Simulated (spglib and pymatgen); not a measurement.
# Zn2GaCuSe4: one structure

Here is the system:

```
Zn2GaCuSe4
1.0
   -2.85330     2.85330     5.68208
    2.85330    -2.85330     5.68208
    2.85330     2.85330    -5.68208
Zn Ga Cu Se
2 1 1 4
Direct
  0.75000   0.25000   0.50000
  0.25000   0.75000   0.50000
  0.50000   0.50000   0.00000
  0.00000   0.00000   0.00000
  0.12590   0.12590   0.49750
  0.87410   0.37160   0.00000
  0.62840   0.62840   0.50250
  0.37160   0.87410   0.00000
```

**Question.** Determine the space group and list the independent atoms.

**Answer.** Tetragonal, point group -42m, Pearson symbol tI16; the primitive cell holds 8 atoms. Sites, in one of the equivalent choices of origin:

Space group I-42m (No. 121); a = 5.7066 Å, b = 5.7066 Å, c = 11.3642 Å, α = 90.00°, β = 90.00°, γ = 90.00°

```tsv
atom	site	symmetry	x	y	z
Zn	4d	-4..	0.0000	0.5000	0.2500
Ga	2b	-42m	0.0000	0.0000	0.5000
Cu	2a	-42m	0.0000	0.0000	0.0000
Se	8i	..m	0.2513	0.2513	0.3771
```

Structure: Materials Project mp-1215542, relaxed with DFT. By spglib and pymatgen, symprec 0.01 Å.
